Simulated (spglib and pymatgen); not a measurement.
This cell was written in a non-standard basis with a shifted origin.

```
Rb2LuAgCl6
1.0
    5.33274     0.00000    -5.33274
   -5.33274     0.00000    -5.33274
   -5.33274     5.33274     0.00000
Ag Cl Lu Rb
1 6 1 2
Direct
  0.21295   0.84351   0.76043
  0.47102   0.58544   0.76043
  0.95488   0.58544   0.76043
  0.47102   0.58544   0.27657
  0.95488   0.10158   0.24429
  0.95488   0.10158   0.76043
  0.47102   0.10158   0.76043
  0.71295   0.34351   0.76043
  0.46295   0.09351   0.26043
  0.96295   0.59351   0.26043
```

**Question.** Determine the space group and list the independent atoms.

**Answer.** Cubic, point group m-3m, Pearson symbol cF40; the primitive cell holds 10 atoms. Sites, in one of the equivalent choices of origin:

Space group Fm-3m (No. 225); a = b = c = 10.6655 Å, α = β = γ = 90.00°

| atom | site | symmetry | x | y | z |
|---|---|---|---|---|---|
| Rb | 8c | -43m | 0.2500 | 0.2500 | 0.2500 |
| Lu | 4a | m-3m | 0.0000 | 0.0000 | 0.0000 |
| Ag | 4b | m-3m | 0.5000 | 0.5000 | 0.5000 |
| Cl | 24e | 4m.m | 0.0000 | 0.0000 | 0.2419 |

Structure: Materials Project mp-1111632, relaxed with DFT. Worked out with spglib and pymatgen to 0.01 Å.
